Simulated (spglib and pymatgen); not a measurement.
MgSe in Fm-3m

Space group Fm-3m (No. 225); a = 5.4675 Å, b = 5.4675 Å, c = 5.4675 Å, α = 90.00°, β = 90.00°, γ = 90.00°

| atom | site | symmetry | x | y | z |
|---|---|---|---|---|---|
| Mg | 4a | m-3m | 0.0000 | 0.0000 | 0.0000 |
| Se | 4b | m-3m | 0.5000 | 0.5000 | 0.5000 |

In the conventional cell, repeated periodically, the Se atom at (0.5000, 0.5000, 0.5000) of the first cell is removed; no atom relaxes.

Task: Give the symmetry of the changed crystal and its independent sites.

Result: Cubic, point group m-3m (order 48, from 48), Pearson symbol cP7. Geometry alone; nothing is said of energy. Sites in one of the equivalent settings:

Space group Pm-3m (No. 221); a = b = c = 5.4674 Å, α = β = γ = 90.00°

```json
[
 {"atom": "Mg", "site": "1a", "symmetry": "m-3m", "x": "0.0000", "y": "0.0000", "z": "0.0000"},
 {"atom": "Se", "site": "3d", "symmetry": "4/mm.m", "x": "0.0000", "y": "0.0000", "z": "0.5000"},
 {"atom": "Mg", "site": "3c", "symmetry": "4/mm.m", "x": "0.0000", "y": "0.5000", "z": "0.5000"}
]
```

Coordinates from mp-10760 of the Materials Project (computed, not measured). Worked out with spglib and pymatgen to 0.01 Å.
